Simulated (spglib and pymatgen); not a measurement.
# SrTl: a form to analyse

```
CELL_PARAMETERS angstrom
      4.06285     0.00000     0.00000
      0.00000     4.06285     0.00000
      0.00000     0.00000     4.06285
ATOMIC_POSITIONS crystal
  Sr 0.00000 0.00000 0.00000
  Tl 0.50000 0.50000 0.50000
```

Compute the reciprocal basis b1, b2, b3 (a_i·b_j = 2π δ_ij).

rows in 1/Å:
```
1.5465  0.0000  0.0000
0.0000  1.5465  0.0000
0.0000  0.0000  1.5465
```

Zone volume 3.699 Å⁻³.

How many irreducible k-points remain of a Γ-centred 11×11×11 mesh, with time reversal?

56 of 1331.

Coordinates from mp-2434 of the Materials Project (computed, not measured). Worked out with spglib and pymatgen to 0.01 Å.
